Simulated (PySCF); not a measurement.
Gas-phase reaction: I2 + 2 C3H8 = 2 CH3I + 2 C2H5

Computed with PySCF and rigid-rotor harmonic-oscillator thermochemistry at 1 bar. † marks an energy on the PBE0/def2-TZVP geometry and frequencies; other levels use their own. CCSD(T) freezes the core. Open shells (unrestricted): C2H5 (multiplicity 2); the rest are closed-shell singlets. I: scalar-relativistic def2 core potential, no spin-orbit coupling. CCSD(T) isn't extrapolated to the basis-set limit.

PBE/def2-SVP gives ΔH°(298 K) = 417 kJ.

Q: What do r2SCAN/def2-TZVP†, M06-2X/def2-TZVP†, CCSD(T)/def2-SVP† give?

A: r2SCAN/def2-TZVP†: 372 kJ; M06-2X/def2-TZVP†: 415 kJ; CCSD(T)/def2-SVP†: 424 kJ. For scale, ΔH°(298 K) is 417 kJ at this level, 415 kJ at ωB97M-V/def2-TZVP†, and runs from 287 to 585 kJ over the 18 levels computed († marks an energy on the PBE0/def2-TZVP geometry).
